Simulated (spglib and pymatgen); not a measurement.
```cif
data_FeGe4Mn3Nd2
_chemical_formula_sum 'Nd2 Mn3 Fe1 Ge4'
_space_group_name_H-M_alt 'P-4m2'
_space_group_IT_number 115
_space_group_name_Hall 'P -4 -2'
_cell_length_a 4.02397
_cell_length_b 4.02397
_cell_length_c 10.82745
_cell_angle_alpha 90.000
_cell_angle_beta 90.000
_cell_angle_gamma 90.000
loop_
_atom_site_label
_atom_site_type_symbol
_atom_site_symmetry_multiplicity
_atom_site_Wyckoff_symbol
_atom_site_fract_x
_atom_site_fract_y
_atom_site_fract_z
_atom_site_occupancy
Nd1 Nd 2 g 0.00000 0.50000 0.24742 1
Mn1 Mn 1 d 0.00000 0.00000 0.50000 1
Mn2 Mn 1 a 0.00000 0.00000 0.00000 1
Mn3 Mn 1 c 0.50000 0.50000 0.50000 1
Fe1 Fe 1 b 0.50000 0.50000 0.00000 1
Ge1 Ge 2 g 0.50000 0.00000 0.12207 1
Ge2 Ge 2 g 0.50000 0.00000 0.37344 1
```

**Question.** Compute the powder pattern for Cu Kα1 radiation (λ = 1.54056 Å).

**Answer.** Simulated powder pattern, Cu Kα1, λ = 1.54056 Å (kinematic, ideal powder, no thermal factors, no anomalous dispersion; the 30 strongest lines at most, above 1 %, up to 2θ = 90°):

| 2θ (°) | I/Imax (%) | hkl |
|---|---|---|
| 16.36 | 1.2 | (002) |
| 23.57 | 5.0 | (101) |
| 31.41 | 30 | (110) |
| 33.07 | 4.6 | (004) |
| 33.32 | 100 | (103) |
| 35.62 | 87 | (112) |
| 45.02 | 56 | (200) |
| 46.25 | 8.8 | (114) |
| 47.65 | 35 | (105) |
| 51.43 | 1.3 | (211) |
| 56.98 | 3.5 | (204) |
| 57.15 | 42 | (213) |
| 60.72 | 18 | (116) |
| 65.56 | 17 | (220) |
| 67.63 | 24 | (215) |
| 69.38 | 7.3 | (008) |
| 74.51 | 5.4 | (310) |
| 75.42 | 1.4 | (224) |
| 75.56 | 9.1 | (303) |
| 76.90 | 17 | (312) |
| 78.13 | 4.7 | (118) |
| 83.96 | 2.5 | (314) |
| 84.99 | 6.6 | (305) |
| 86.62 | 16 | (208) |

Structure: Materials Project mp-1220665, relaxed with DFT. Worked out with spglib and pymatgen to 0.01 Å.
